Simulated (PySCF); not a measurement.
Gas-phase reaction: 3 SiO + 2 SiO(OH)2 = H3SiOH + 4 SiO2

Method: PySCF energies plus ideal-gas RRHO corrections (1 bar). † marks an energy on the PBE0/def2-TZVP geometry and frequencies; other levels use their own. 6-31G* has spherical d functions here. All species are closed-shell singlets. SiO(OH)2, H3SiOH: computed as isolated molecules; such fragments, hydroxides, amides, oligomers or adducts are transient or little studied in the gas. The harmonic model lacks anharmonicity and excited electronic states, which grow with temperature; levels with a mode under 35 cm⁻¹ are left out. Internal rotation in SiO(OH)2, H3SiOH is treated as a harmonic vibration of one conformer, which makes the entropy rough.

ΔH° and ΔS° at 298 K: HF/6-31G* 622 kJ, -37 J/K; PBE/def2-SVP 437 kJ, -39 J/K; PBE/def2-TZVP† 423 kJ, -35 J/K; PBE0/def2-TZVP 490 kJ, -35 J/K; ωB97M-V/def2-TZVP† 538 kJ, -35 J/K.

**Question.** With the heat capacities included, give log10 K (1 bar) at 500, 600, 800, 1200, 1800 K from HF/6-31G*, PBE/def2-SVP, PBE/def2-TZVP†, PBE0/def2-TZVP, ωB97M-V/def2-TZVP†.

**Answer.** 
```json
[
 {"T (K)": "500", "HF/6-31G*": "-66.9", "PBE/def2-SVP": "-47.7", "PBE/def2-TZVP†": "-46.0", "PBE0/def2-TZVP": "-53.1", "ωB97M-V/def2-TZVP†": "-58.0"},
 {"T (K)": "600", "HF/6-31G*": "-56.0", "PBE/def2-SVP": "-40.1", "PBE/def2-TZVP†": "-38.6", "PBE0/def2-TZVP": "-44.5", "ωB97M-V/def2-TZVP†": "-48.7"},
 {"T (K)": "800", "HF/6-31G*": "-42.5", "PBE/def2-SVP": "-30.6", "PBE/def2-TZVP†": "-29.4", "PBE0/def2-TZVP": "-33.8", "ωB97M-V/def2-TZVP†": "-36.9"},
 {"T (K)": "1200", "HF/6-31G*": "-29.0", "PBE/def2-SVP": "-21.0", "PBE/def2-TZVP†": "-20.2", "PBE0/def2-TZVP": "-23.1", "ωB97M-V/def2-TZVP†": "-25.2"},
 {"T (K)": "1800", "HF/6-31G*": "-19.8", "PBE/def2-SVP": "-14.6", "PBE/def2-TZVP†": "-13.9", "PBE0/def2-TZVP": "-15.9", "ωB97M-V/def2-TZVP†": "-17.3"}
]
```
